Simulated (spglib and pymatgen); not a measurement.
**YAu₂ in I4/mmm**

Space group I4/mmm (No. 139); a = b = 3.7228 Å, c = 9.0312 Å, α = β = γ = 90.00°

| atom | site | symmetry | x | y | z |
|---|---|---|---|---|---|
| Y | 2a | 4/mmm | 0.0000 | 0.0000 | 0.0000 |
| Au | 4e | 4mm | 0.0000 | 0.0000 | 0.3348 |

The cell is strained by -2 % along [110]; perpendicular directions and fractional coordinates are kept.

Give the symmetry of the changed crystal and its independent sites.

Orthorhombic, point group mmm (order 8, from 16), Pearson symbol oF12. Sites in one of the equivalent settings:

Space group Fmmm (No. 69); a = 5.1596 Å, b = 5.2649 Å, c = 9.0312 Å, α = 90.00°, β = 90.00°, γ = 90.00°

| atom | site | symmetry | x | y | z |
|---|---|---|---|---|---|
| Y | 4a | mmm | 0.0000 | 0.0000 | 0.0000 |
| Au | 8i | mm2 | 0.0000 | 0.0000 | 0.3348 |

Structure: Materials Project mp-1018113, relaxed with DFT. Worked out with spglib and pymatgen to 0.01 Å.
